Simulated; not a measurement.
## A ladder of settings on generalised stacking fault on (111) (glide set) of a GaP-AlP solid solution (72 atoms)

Aim: see how far forces, energy, pressure and gap of generalised stacking fault on (111) (glide set) of a GaP-AlP solid solution (72 atoms) move when the settings change, and what each change costs. A setting counts as converged where the r.m.s. difference of forces stays under 1 % of the r.m.s. force.

Program: an electronic-structure code. Level of theory: Kohn-Sham DFT, PBE, PAW (set soft_2), plane waves. Results are calculated unless marked as measured.

## 1. Starting point

The cell holds 72 atoms: 18 Al, 36 P and 18 Ga. Cell: a = 6.683 Å, b = 11.576 Å, c = 20.062 Å, α = 90.0°, β = 72.2°, γ = 90.0°. It derives from GaP and AlP. Zinc-blende GaP lattice (a = 5.4569 Å, the value set for the mixture), cell with z along [111], 1 x 3 x 2 periods; the third cell vector is tilted by 0.917 of 1/2[11-2] and lengthened by 0.2 Å, so the cell holds one fault (glide set); displaced by a Gaussian of 0.01 Å; 18 of 36 Ga sites given to Al at random (lattice constant by Vegard's rule between GaP and AlP).

Before any run, some limits are plain. The host structure and its lattice constant were typed by rule, without a check against the phase diagram.

## 2. Plane-wave single point

This run is the reference for what follows, at a cutoff of 420 eV.

File input.yaml:

```yaml
crystal:
  lattice:
    - [6.68331, 0.0, 0.0]
    - [0.0, 11.57583, 0.0]
    - [6.12639, 0.0, 19.10326]
  atoms:
    - { symbol: Al, position: [0.48168, 0.16469, 0.0197] }
    - { symbol: P, position: [0.37145, 0.16679, 0.14378] }
    - { symbol: Ga, position: [0.66176, 0.16707, 0.18567] }
    - { symbol: P, position: [0.55235, 0.16841, 0.30947] }
    - { symbol: Ga, position: [0.98245, 0.00086, 0.0202] }
    - { symbol: P, position: [0.86293, 0.99994, 0.14529] }
    - { symbol: Al, position: [0.16432, 0.00026, 0.18533] }
    - { symbol: P, position: [0.04926, 0.99992, 0.30897] }
    - { symbol: Ga, position: [0.34331, 0.00057, 0.35109] }
    - { symbol: P, position: [0.23121, 0.99819, 0.47508] }
    - { symbol: Al, position: [0.48089, 0.50025, 0.01993] }
    - { symbol: P, position: [0.36771, 0.50019, 0.14412] }
    - { symbol: Ga, position: [0.66145, 0.49929, 0.18554] }
    - { symbol: P, position: [0.55078, 0.49907, 0.30821] }
    - { symbol: Al, position: [0.98192, 0.33292, 0.0212] }
    - { symbol: P, position: [0.86646, 0.3325, 0.14419] }
    - { symbol: Ga, position: [0.16325, 0.33346, 0.18511] }
    - { symbol: P, position: [0.05007, 0.33304, 0.30974] }
    - { symbol: Al, position: [0.34578, 0.33354, 0.34983] }
    - { symbol: P, position: [0.23557, 0.33383, 0.47335] }
    - { symbol: Ga, position: [0.84686, 0.16518, 0.34972] }
    - { symbol: P, position: [0.73296, 0.16589, 0.47316] }
    - { symbol: Ga, position: [0.0256, 0.16698, 0.51505] }
    - { symbol: P, position: [0.91337, 0.16713, 0.63881] }
    - { symbol: Al, position: [0.21182, 0.16577, 0.67972] }
    - { symbol: P, position: [0.09423, 0.16812, 0.80432] }
    - { symbol: Ga, position: [0.52747, 0.99898, 0.51551] }
    - { symbol: P, position: [0.41377, 0.00038, 0.63795] }
    - { symbol: Al, position: [0.71043, 0.99979, 0.68001] }
    - { symbol: P, position: [0.59707, 0.99964, 0.80309] }
    - { symbol: Ga, position: [0.89286, 0.00029, 0.84556] }
    - { symbol: P, position: [0.77868, 0.99913, 0.9693] }
    - { symbol: Ga, position: [0.4808, 0.83227, 0.02075] }
    - { symbol: P, position: [0.36741, 0.83227, 0.14452] }
    - { symbol: Al, position: [0.66449, 0.834, 0.18553] }
    - { symbol: P, position: [0.54864, 0.83366, 0.3098] }
    - { symbol: Ga, position: [0.98072, 0.66708, 0.0211] }
    - { symbol: P, position: [0.86809, 0.66769, 0.14438] }
    - { symbol: Al, position: [0.16129, 0.66656, 0.18487] }
    - { symbol: P, position: [0.05022, 0.66552, 0.30996] }
    - { symbol: Al, position: [0.34933, 0.66677, 0.35088] }
    - { symbol: P, position: [0.23221, 0.66695, 0.47434] }
    - { symbol: Ga, position: [0.84786, 0.4993, 0.34953] }
    - { symbol: P, position: [0.73136, 0.49988, 0.47545] }
    - { symbol: Al, position: [0.0259, 0.49997, 0.51595] }
    - { symbol: P, position: [0.91416, 0.50024, 0.63909] }
    - { symbol: Al, position: [0.2087, 0.49908, 0.68094] }
    - { symbol: P, position: [0.0956, 0.50033, 0.80384] }
    - { symbol: Al, position: [0.52783, 0.33394, 0.51502] }
    - { symbol: P, position: [0.41431, 0.3328, 0.63998] }
    - { symbol: Al, position: [0.71059, 0.33503, 0.67968] }
    - { symbol: P, position: [0.59639, 0.33295, 0.80581] }
    - { symbol: Ga, position: [0.8904, 0.3315, 0.84581] }
    - { symbol: P, position: [0.78149, 0.33201, 0.96894] }
    - { symbol: Al, position: [0.39026, 0.16751, 0.84539] }
    - { symbol: P, position: [0.27806, 0.16751, 0.96848] }
    - { symbol: Al, position: [0.84207, 0.83139, 0.35079] }
    - { symbol: P, position: [0.7322, 0.83433, 0.47359] }
    - { symbol: Al, position: [0.0253, 0.83207, 0.51549] }
    - { symbol: P, position: [0.9124, 0.83381, 0.63928] }
    - { symbol: Ga, position: [0.20737, 0.83262, 0.68084] }
    - { symbol: P, position: [0.09456, 0.83534, 0.80375] }
    - { symbol: Ga, position: [0.52442, 0.66741, 0.51579] }
    - { symbol: P, position: [0.41493, 0.66631, 0.6391] }
    - { symbol: Ga, position: [0.71269, 0.66597, 0.67865] }
    - { symbol: P, position: [0.59452, 0.66618, 0.8038] }
    - { symbol: Ga, position: [0.89284, 0.66634, 0.84504] }
    - { symbol: P, position: [0.77994, 0.66693, 0.96825] }
    - { symbol: Ga, position: [0.39243, 0.50025, 0.84606] }
    - { symbol: P, position: [0.27578, 0.49922, 0.97104] }
    - { symbol: Al, position: [0.39571, 0.83486, 0.84413] }
    - { symbol: P, position: [0.27748, 0.83301, 0.96964] }
kpoints:
  mp_grid: { grid: [2, 1, 1] }
hamiltonian:
  xc: pbe
scf:
  occupations: { method: fermi_dirac, width: 0.05 }
output:
  forces: true
  stress: true
  populations: true
  dos:
    method: { smearing: { sigma: 0.1 } }
    de: 0.1
    projected: { site_lists: { Al: [Al], Ga: [Ga], P: [P] } }
  eigenvalues: true
  write_density: true
  write_potential: true
  volumetric_format: npy
```

The run is started by

```sh
> dft run input.yaml --threads 4 --pin off --max-ram 8192MiB --backend cpu --events-out ev --progress --plain --runs-dir out
```

Numbers of over 12 decimals in the logs are rounded to 6 here.

Log:

```text
Engine: dft, aarch64-unknown-linux-gnu
Pseudopotentials: kind: paw
Pseudopotential: Al, paw, valence charge 3, recommended cutoff 420 eV (normal), Al.paw
Pseudopotential: P, paw, valence charge 5, recommended cutoff 420 eV (normal), P.paw
Pseudopotential: Ga, paw, valence charge 13, recommended cutoff 420 eV (normal), Ga.paw
[... 5 lines on functional and potentials left out ...]
Crystal: 72 atoms, lattice volume = 1477.921 Å³
Basis set: ecut = 420 eV, 28917 PW (Γ), exchange–correlation on 90×160×270 points (8 copies of the dense FFT grid, shifted against one another)
Bands: 306, of which v1, the nominal top of the filled ones, is band 234 counted from 1 (233 counted from 0)
Symmetry: 1 space group operations
Space group: P1 (ITA 1), of the structure as read, at distance tolerance 1.1e-4 Å
k-points: 2
[... 7 lines on functional and potentials left out ...]
Initial density: superposition of atomic densities (neutral atoms: chi_scale 0, normalization atom), corrected by the library's trained network
Initial wavefunctions: pseudopotential atomic-orbital guess
Functional: x = pbe(κ = 0.804, μ = 0.219515), c = pbe(β = 0.066725)
SCF iter   1: F=—  HF=-104998.012336 eV  |F-HF|=—  |Δ(HF+E_count)|=         —  Δρ=2.05e-3  dr2=2.28e-1  ethr=1.77e-3  ⟨swp⟩=8.0  Hψ=2924  notcnv=0  defer=46
preconditioner: auto → Resta (q_TF=auto, 2.252 Å⁻¹)  ε∞=4.0  [insulator: Δε(μ)=0.826 eV  Ē_g=12.108 eV  σ=0.050 eV  W_gap=1.00  n_scr=288 (ndim 8)  ℏωp=20.9 eV  f_vac=0.000  D(μ)=0.01/eV (n_scr^D=0)  ε∞_Penn≈4.0]
SCF iter   2: F=—  HF=-104998.004839 eV  |F-HF|=—  |Δ(HF+E_count)|=   7.50e-3  Δρ=1.21e-3  dr2=2.43e-2  ethr=4.87e-5  ⟨swp⟩=2.5  Hψ=1200  notcnv=0  defer=78
SCF iter   3: F=—  HF=-104998.003245 eV  |F-HF|=—  |Δ(HF+E_count)|=   1.59e-3  Δρ=6.19e-4  dr2=6.47e-3  ethr=5.19e-6  ⟨swp⟩=2.0  Hψ=654  notcnv=0  defer=78
SCF iter   4: F=—  HF=-104998.003782 eV  |F-HF|=—  |Δ(HF+E_count)|=   5.36e-4  Δρ=1.21e-4  dr2=4.91e-4  ethr=1.38e-6  ⟨swp⟩=2.0  Hψ=874  notcnv=0  defer=78
SCF iter   5: F=—  HF=-104998.003802 eV  |F-HF|=—  |Δ(HF+E_count)|=   2.06e-5  Δρ=5.93e-5  dr2=6.32e-5  ethr=1.05e-7  ⟨swp⟩=2.5  Hψ=985  notcnv=0  defer=78
SCF iter   6: F=—  HF=-104998.003652 eV  |F-HF|=—  |Δ(HF+E_count)|=   1.50e-4  Δρ=1.79e-5  dr2=5.97e-6  ethr=1.35e-8  ⟨swp⟩=2.0  Hψ=1031  notcnv=0  defer=84
SCF iter   7: F=—  HF=-104998.003656 eV  |F-HF|=—  |Δ(HF+E_count)|=   4.01e-6  Δρ=6.23e-6  dr2=7.94e-7  ethr=1.28e-9  ⟨swp⟩=2.0  Hψ=1032  notcnv=0  defer=84
SCF iter   8: F=-104998.003657 eV  HF=-104998.003657 eV  |F-HF|=2.53e-8  |Δ(HF+E_count)|=   7.58e-7  Δρ=1.79e-6  dr2=7.48e-8  ethr=2.14e-11  ⟨swp⟩=21.5  Hψ=5937  notcnv=0
SCF 1 converged in 8 iterations: F = -104998.003657 eV  dr2 = 7.48e-8
  greatest PAW one-centre occupation: 0.995 electrons in one spin orbital (limit 2), on the Ga atom at site 36 (counted from 0), in its partial waves of l = 2
SCF converged after 8 iterations
Free energy (F): -104998.003657 eV
Harris-Foulkes:  -104998.003657 eV  (|F-HF|=2.53e-8)
Internal energy: -104998.002683 eV  (E = F + TS)
E sigma→0 (E₀):  -104998.003170 eV
Entropy (-TS):   -0.000974 eV (-0.014 meV/atom)
Fermi energy:    7.212591 eV
--- Per-component energies (eV) ---
  E_band       = -1171.450021
  E_kinetic    = 5057.628603
  E_local      = -48401.703732  (includes V_loc(G=0)·N_el)
  E_nonlocal   = 9070.559908
  E_hartree    = 22308.056293
  E_xc         = -4184.122305
  E_vxc        = -3765.912584  (∫ρ·V_xc dr)
  E_paw        = -64717.349746  (= ΣΔE_a)
  E_vpaw       = -7748.139989  (= ΣTr[D̂ρ^β])
  E_aug_tail   = -0.001911  (compensation charges beyond the density's cutoff)
  E_ewald      = -24131.069793
  E_smearing   = -0.000974  (= −TS)
  E_closure    = 0.000000  (closes the sum)
  Σ components = -104998.003657   (vs F -104998.003657, Δ=0.00e0)
--- Forces (eV/Å), atoms counted from 1 ---
  atom   1  Al     7.47993202    -0.07261519     2.44187220
  atom   2  P     -0.19397171    -0.03474796    -0.16928742
  atom   3  Ga     0.03387511    -0.02946617     0.16227962
  atom   4  P     -0.22483567    -0.26805785    -0.09034637
  atom   5  Ga     7.15696952     0.01245370     2.68029164
  atom   6  P      0.57320389     0.13183013    -0.36752937
  atom   7  Al    -0.12551195     0.02156516    -0.05833744
  atom   8  P      0.04064023    -0.26396215    -0.08385944
  atom   9  Ga     0.05402651     0.13355003     0.08156897
  atom  10  P     -0.08895885     0.20152942    -0.12983037
  atom  11  Al     8.34848204     0.02337454     2.80573587
  atom  12  P      0.04753726     0.02859238    -0.20901812
  atom  13  Ga     0.04334009     0.08978518    -0.11650451
  atom  14  P      0.06060405     0.15581806     0.18515301
[...]
atom  71  Al    -0.22831745    -0.18716223     0.37785211
  atom  72  P     -7.37825218     0.06369975    -2.78175141
  max |Σ_I F_I| component: 4.30e-5 eV/Å
--- Stress (GPa, compression-positive) ---
        7.154367      -0.036040       4.960185
       -0.036040       2.825356       0.035872
        4.960209       0.035872       2.667209
  P = ⅓ Tr σ = 4.2156 GPa (42.156 kbar)
--- Band table (eV) ---
  k-point 0: bands = ["-8.9594", "-8.9373", "-8.9245", "-8.6315", [... 290 levels ...], "10.6945", "10.7059", "10.7136", "10.7362", "10.7470", "10.7565", "10.7860", "10.7946", "10.8190", "10.8443", "10.8541", "10.9460"]
  k-point 1: bands = ["-8.9588", "-8.9375", "-8.9255", "-8.6333", [... 290 levels ...], "10.8156", "10.8276", "10.8600", "10.8809", "10.8962", "10.9295", "10.9456", "10.9987", "11.0838", "11.1232", "11.1382", "11.1906"]
--- Löwdin populations: 72 sites ---
  site symbol       q [e]
     0     Al      2.5374
     1      P      5.1788
     2     Ga     12.9308
[...]
71      P      5.1425
  spilling = 0.004482 (of n_electrons = 468.000000)
```

The job ended after 45 s (4 threads of Arm Neoverse V2, shared host; peak memory 4.5 GiB).

In the SCF lines HF is the Harris–Foulkes energy and dr2 the Hartree energy of the density residual, in eV; the loop may stop once dr2 is under the threshold and the program's other checks hold. Hψ counts applications of the Hamiltonian.

The run gave:

```yaml
free_energy: -104998.0037 eV
free_energy_per_atom: -1458.3056 eV/atom
scf_cycles: 8
pressure: 4.216 GPa
r_m_s_force_component: 1.871 eV/Å
longest_force: 8.815 eV/Å
fermi_energy: 7.213 eV
spacing_of_highest_filled_and_lowest_empty_level: 0.668 eV
spilling_of_the_projection: 0.004482
```

The r.m.s. force component of 1.9 eV/Å and the pressure of 4.2 GPa set the scale for the differences below.

## 3. Cutoff 200 eV

The basis is cut, and this run measures the price in accuracy. It goes from 420 to 200 eV.

input.yaml, the sections that differ from step 2:

```yaml
output:
  forces: true
  stress: true
  populations: intrinsic
  dos:
    method: { smearing: { sigma: 0.15 } }
    de: 0.1
    projected: { site_lists: { Al: [Al], Ga: [Ga], P: [P] } }
  eigenvalues: true
basis:
  ecutwfc: "200 eV"
# crystal, kpoints, hamiltonian, scf: as in step 2
```

Log:

```text
Warning: basis.ecutwfc = 200 eV is below the records' recommended 420 eV, and the density's cutoff is lower with it unless basis.ecutrho_ratio is high enough to keep the records' density cutoff: compare with a run at a higher cutoff
[...]
Crystal: 72 atoms, lattice volume = 1477.921 Å³
Basis set: ecut = 200 eV, 9533 PW (Γ), exchange–correlation on 64×108×192 points (8 copies of the dense FFT grid, shifted against one another)
Bands: 306, of which v1, the nominal top of the filled ones, is band 234 counted from 1 (233 counted from 0)
Symmetry: 1 space group operations
[...]
k-points: 2
[...]
SCF iter   1: F=—  HF=-104865.831302 eV  |F-HF|=—  |Δ(HF+E_count)|=         —  Δρ=3.43e-2  dr2=7.63e0  ethr=1.77e-3  ⟨swp⟩=7.5  Hψ=2779  notcnv=0  defer=56
[...]
SCF iter  11: F=-104827.370943 eV  HF=-104827.370943 eV  |F-HF|=5.40e-9  |Δ(HF+E_count)|=   1.45e-8  Δρ=7.51e-7  dr2=2.11e-8  ethr=2.14e-11  ⟨swp⟩=14.0  Hψ=2948  notcnv=0
SCF 1 converged in 11 iterations: F = -104827.370943 eV  dr2 = 2.11e-8
[...]
SCF converged after 11 iterations
Free energy (F): -104827.370943 eV
[...]
Internal energy: -104827.370573 eV  (E = F + TS)
E sigma→0 (E₀):  -104827.370758 eV
Entropy (-TS):   -0.000370 eV (-0.005 meV/atom)
Fermi energy:    7.224975 eV
[...]
--- Forces (eV/Å), atoms counted from 1 ---
  atom   1  Al     7.67003255    -0.08671551     2.45899784
  atom   2  P     -0.19047456     0.00406333    -0.13044131
  atom   3  Ga     0.03583715    -0.02158647     0.18242899
  atom   4  P     -0.22306819    -0.34266706    -0.11053868
  atom   5  Ga     7.03848186     0.01457197     2.60272416
  atom   6  P      0.59643805     0.18297899    -0.44162166
  atom   7  Al    -0.12571964     0.06497009    -0.07428352
  atom   8  P      0.06363634    -0.26418883    -0.04361122
  atom   9  Ga     0.05963217     0.15911868     0.08665348
  atom  10  P     -0.07528917     0.26675230    -0.15430169
  atom  11  Al     8.52604485     0.03311122     2.79572309
  atom  12  P      0.06940241    -0.00700559    -0.17696117
  atom  13  Ga     0.05843339     0.08984240    -0.14043419
  atom  14  P      0.11530221     0.17123271     0.17214860
[...]
atom  71  Al    -0.24032611    -0.22039638     0.40776169
  atom  72  P     -7.29489548     0.06068700    -2.64343109
  max |Σ_I F_I| component: 2.91e-4 eV/Å
--- Stress (GPa, compression-positive) ---
        7.715150      -0.026176       4.868863
       -0.026176       3.392137       0.043380
        4.868885       0.043380       3.232874
  P = ⅓ Tr σ = 4.7801 GPa (47.801 kbar)
--- Band table (eV) ---
[...]
--- intrinsic populations: 72 sites ---
  site symbol       q [e]
     0     Al      2.5447
     1      P      5.1869
     2     Ga     13.0162
[...]
71      P      5.1471
  spilling = -0.000000 (of n_electrons = 468.000000)
```

The job ended after 16 s (4 threads; peak memory 1.8 GiB).

The program notes that the cutoff lies under the one recommended for these potentials.

Forces differ from the reference by 49 meV/Å r.m.s., 2.6 % of their size, over a tolerance of 1 %; the energy by +2370 meV/atom, the pressure by +0.56 GPa and the gap by +0.11 eV. The setting is coarser than the default on purpose.

## 4. Cutoff 350 eV

The basis is cut, and this run measures the price in accuracy. It goes from 420 to 350 eV.

input.yaml: that of step 3 with these lines changed.

```diff
@@ -18,3 +18,3 @@
   dos:
-    method: { smearing: { sigma: 0.15 } }
+    method: { smearing: { sigma: 0.1 } }
     de: 0.1
@@ -23,2 +23,2 @@
 basis:
-  ecutwfc: "200 eV"
+  ecutwfc: "350 eV"
```

Log:

```text
[...]
Crystal: 72 atoms, lattice volume = 1477.921 Å³
Basis set: ecut = 350 eV, 21995 PW (Γ), exchange–correlation on 90×144×250 points (8 copies of the dense FFT grid, shifted against one another)
Bands: 306, of which v1, the nominal top of the filled ones, is band 234 counted from 1 (233 counted from 0)
Symmetry: 1 space group operations
[...]
k-points: 2
[...]
SCF iter   1: F=—  HF=-104997.528584 eV  |F-HF|=—  |Δ(HF+E_count)|=         —  Δρ=2.12e-3  dr2=2.30e-1  ethr=1.77e-3  ⟨swp⟩=8.0  Hψ=2911  notcnv=0  defer=44
[...]
SCF iter   7: F=—  HF=-104997.525497 eV  |F-HF|=—  |Δ(HF+E_count)|=   3.45e-6  Δρ=6.52e-6  dr2=7.97e-7  ethr=1.38e-9  ⟨swp⟩=2.0  Hψ=977  notcnv=0  defer=84
SCF iter   8: F=-104997.525497 eV  HF=-104997.525497 eV  |F-HF|=1.32e-8  |Δ(HF+E_count)|=   7.01e-7  Δρ=1.88e-6  dr2=9.17e-8  ethr=2.14e-11  ⟨swp⟩=15.0  Hψ=3602  notcnv=0
SCF 1 converged in 8 iterations: F = -104997.525497 eV  dr2 = 9.17e-8
[...]
SCF converged after 8 iterations
Free energy (F): -104997.525497 eV
[...]
Internal energy: -104997.524531 eV  (E = F + TS)
E sigma→0 (E₀):  -104997.525014 eV
Entropy (-TS):   -0.000967 eV (-0.013 meV/atom)
Fermi energy:    7.213707 eV
[...]
Σ components = -104997.525497   (vs F -104997.525497, Δ=0.00e0)
--- Forces (eV/Å), atoms counted from 1 ---
  atom   1  Al     7.48462817    -0.07234144     2.44026894
  atom   2  P     -0.19317056    -0.03429024    -0.16873338
  atom   3  Ga     0.03390451    -0.02889381     0.16265597
  atom   4  P     -0.22418660    -0.26811517    -0.09068442
[...]
atom  72  P     -7.38834440     0.06373176    -2.78573539
  max |Σ_I F_I| component: 7.25e-5 eV/Å
--- Stress (GPa, compression-positive) ---
        7.194685      -0.035753       4.962551
       -0.035752       2.863630       0.035985
        4.962575       0.035985       2.703853
  P = ⅓ Tr σ = 4.2541 GPa (42.541 kbar)
--- Band table (eV) ---
[...]
--- intrinsic populations: 72 sites ---
  site symbol       q [e]
     0     Al      2.5659
     1      P      5.2046
     2     Ga     12.9628
[...]
71      P      5.1747
  spilling = 0.000000 (of n_electrons = 468.000000)
```

Run time: 32 s. Hardware: 4 threads; peak memory 3.5 GiB.

Forces differ from the reference by 2.1 meV/Å r.m.s., 0.11 % of their size, well within a tolerance of 1 %; the energy by +6.6 meV/atom and the pressure by +0.038 GPa.

[end of part 1 of 3]

[Logs are printed without paths, hosts, clocks, repeated set-up lines and the standing remarks that a program may print on its own settings, such as how far it seeks lower states.]

[Hosts, paths, dates, database ids (printed as entryN), source tags and the programs' standing remarks are cut or masked in the printed files.]
